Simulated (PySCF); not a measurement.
Gas-phase reaction: F2O → F2 + O

Energies from PySCF, thermal terms from the rigid-rotor harmonic-oscillator model, ideal gas at 1 bar. The comparison is the NASA 1993 polynomial table, which mixes measured and estimated data. † marks an energy on the PBE0/def2-TZVP geometry and frequencies. CCSD(T) freezes the core. Open shells (unrestricted): O (multiplicity 3); the rest are closed-shell singlets. Spin-orbit splitting is ignored; it lowers the true energy and changes the entropy of O. B3LYP is the form with VWN-RPA correlation. CCSD(T) isn't extrapolated to the basis-set limit. The table's entry may be an old estimate for F2O (not checked at source).

```csv
level,"ΔH°(298 K), kJ"
table,224.7
B3LYP/def2-TZVP†,[?]
CCSD(T)/def2-TZVPP†,204.4
PBE/def2-TZVP†,[?]
PBE0/def2-QZVP†,233.6
PBE0/def2-SVP†,[?]
LDA/def2-TZVP†,383.9
```

Task: What belongs in the gaps?

Result: 
- B3LYP/def2-TZVP†, ΔH°(298 K), kJ: 230.5
- PBE/def2-TZVP†, ΔH°(298 K), kJ: 289.2
- PBE0/def2-SVP†, ΔH°(298 K), kJ: 229.0
